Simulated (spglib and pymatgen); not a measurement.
Space group I4₁md (No. 109); a = 4.2158 Å, b = 4.2158 Å, c = 14.9591 Å, α = 90.00°, β = 90.00°, γ = 90.00°

```tsv
atom	site	symmetry	x	y	z
La	4a	2mm.	0.0000	0.0000	0.2482
As	4a	2mm.	0.0000	0.0000	0.8274
Ir	4a	2mm.	0.0000	0.0000	0.6624
```

All Ir atoms are moved by 0.15 Å along [010], the rest is kept.

Problem. Give the symmetry of the changed crystal and its independent sites.

Solution. Monoclinic, point group m (order 2, from 8), Pearson symbol mS12. Sites in one of the equivalent settings:

Space group Cm (No. 8); a = 15.542 Å, b = c = 4.216 Å, α = γ = 90.00°, β = 105.74°

| atom | site | symmetry | x | y | z |
|---|---|---|---|---|---|
| La | 2a | m | 0.0018 | 0.5000 | 0.0018 |
| La | 2a | m | 0.7518 | 0.0000 | 0.7518 |
| As | 2a | m | 0.4226 | 0.5000 | 0.4226 |
| As | 2a | m | 0.1726 | 0.0000 | 0.1726 |
| Ir | 2a | m | 0.0876 | 0.0000 | 0.6232 |
| Ir | 2a | m | 0.3376 | 0.0000 | 0.3732 |

The structure is the DFT-relaxed one (GGA, GGA+U or r2SCAN) of Materials Project entry mp-1071028. By spglib and pymatgen, symprec 0.01 Å.
